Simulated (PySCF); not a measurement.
Gas-phase reaction: SiH3Cl + SiF4 ⇌ SiH2 + SiHCl + 4 F

Method: PySCF energies plus ideal-gas RRHO corrections (1 bar). † marks an energy on the PBE0/def2-TZVP geometry and frequencies; other levels use their own. Open shells (unrestricted): F (multiplicity 2); the rest are closed-shell singlets. Spin-orbit splitting is ignored; it lowers the true energy and changes the entropy of F. B3LYP is the form with VWN-RPA correlation. SiHCl: computed as isolated molecules; such fragments, hydroxides, amides, oligomers or adducts are transient or little studied in the gas.

PBE0/def2-SVP† gives ΔH°(298 K) = 2247 kJ.

### Question
What do PBE0/def2-TZVP, LDA/def2-TZVP†, B3LYP/def2-TZVP† give?

### Answer
PBE0/def2-TZVP: 2324 kJ; LDA/def2-TZVP†: 2710 kJ; B3LYP/def2-TZVP†: 2310 kJ. For scale, ΔH°(298 K) is 2247 kJ at this level, 2351 kJ at ωB97M-V/def2-TZVP†, and runs from 1805 to 2710 kJ over the 20 levels computed.
